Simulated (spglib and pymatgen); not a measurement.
An unreduced description of a crystal follows.

```
CELL_PARAMETERS angstrom
     -3.97783     0.00000     0.00000
      3.97783     0.00000     7.52379
      3.97783     3.97783    -7.52379
ATOMIC_POSITIONS crystal
  Mn 0.34954 0.11914 0.72999
  Mn 0.84954 0.61914 0.22999
  Nd 0.17511 0.44471 0.72999
  Nd 0.02397 0.29357 0.22999
  Si 0.53323 0.80283 0.22999
  Si 0.66585 0.93545 0.72999
```

Task: Determine the space group and list the independent atoms.

Result: Tetragonal, point group 4/mmm, Pearson symbol tP6; the primitive cell holds 6 atoms. Sites, in one of the equivalent choices of origin:

Space group P4/nmm, origin choice 1 (No. 129); a = 3.978 Å, b = 3.978 Å, c = 7.524 Å, α = 90.00°, β = 90.00°, γ = 90.00°

```tsv
atom	site	symmetry	x	y	z
Nd	2c	4mm	0.0000	0.5000	0.3256
Mn	2a	-4m2	0.0000	0.0000	0.0000
Si	2c	4mm	0.5000	0.0000	0.1837
```

Coordinates from mp-22256 of the Materials Project (computed, not measured). Worked out with spglib and pymatgen to 0.01 Å.
